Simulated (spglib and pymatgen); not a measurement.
The cell below is in an arbitrary setting: basis, origin, orientation and order of atoms are not standard.

```cif
data_Ce4In10Pd8
_chemical_formula_sum 'Ce4 In10 Pd8'
_space_group_name_H-M_alt 'P 1'
_space_group_IT_number 1
_cell_length_a 12.73865
_cell_length_b 10.78508
_cell_length_c 4.66742
_cell_angle_alpha 115.643
_cell_angle_beta 90.000
_cell_angle_gamma 58.496
loop_
_space_group_symop_operation_xyz
  'x, y, z'
loop_
_atom_site_label
_atom_site_type_symbol
_atom_site_fract_x
_atom_site_fract_y
_atom_site_fract_z
_atom_site_occupancy
Ce1 Ce 0.86080 0.78860 0.28369 1
Ce2 Ce 0.45400 0.84800 0.84309 1
Ce3 Ce 0.04660 0.15350 0.14859 1
Ce4 Ce 0.26820 0.48310 0.97819 1
In1 In 0.07840 0.47470 0.46979 1
In2 In 0.51730 0.05240 0.54749 1
In3 In 0.23240 0.86140 0.35649 1
In4 In 0.23640 0.16190 0.65699 1
In5 In 0.79750 0.58420 0.57929 1
In6 In 0.80730 0.33550 0.83059 1
In7 In 0.50750 0.30110 0.29619 1
In8 In 0.50430 0.55400 0.04909 1
In9 In 0.08240 0.77520 0.77029 1
In10 In 0.81050 0.08260 0.07769 1
Pd1 Pd 0.97250 0.98640 0.48149 1
Pd2 Pd 0.34230 0.65020 0.64529 1
Pd3 Pd 0.66100 0.19200 0.68709 1
Pd4 Pd 0.97350 0.42840 0.92349 1
Pd5 Pd 0.34130 0.20820 0.20329 1
Pd6 Pd 0.64470 0.70200 0.19709 1
Pd7 Pd 0.65380 0.44460 0.43969 1
Pd8 Pd 0.67010 0.93460 0.92969 1
```

Determine the space group and list the independent atoms.

Monoclinic, point group 2/m, Pearson symbol mP22; the primitive cell holds 22 atoms. Sites, in one of the equivalent choices of origin:

Space group P2₁/m (No. 11); a = 9.723 Å, b = 4.667 Å, c = 10.641 Å, α = 90.00°, β = 102.70°, γ = 90.00°

| atom | site | symmetry | x | y | z |
|---|---|---|---|---|---|
| Ce | 2e | m | 0.3263 | 0.2500 | 0.2966 |
| Ce | 2e | m | 0.2244 | 0.2500 | 0.8892 |
| In | 2e | m | 0.0826 | 0.7500 | 0.3469 |
| In | 2e | m | 0.8329 | 0.2500 | 0.3501 |
| In | 2e | m | 0.4226 | 0.7500 | 0.0790 |
| In | 2e | m | 0.4060 | 0.2500 | 0.6401 |
| In | 2e | m | 0.1181 | 0.7500 | 0.0750 |
| Pd | 2e | m | 0.0168 | 0.2500 | 0.1849 |
| Pd | 2e | m | 0.1227 | 0.2500 | 0.4964 |
| Pd | 2e | m | 0.5738 | 0.2500 | 0.1839 |
| Pd | 2e | m | 0.6290 | 0.2500 | 0.5127 |

Coordinates from mp-604594 of the Materials Project (computed, not measured). Analysis: spglib and pymatgen, 0.01 Å.
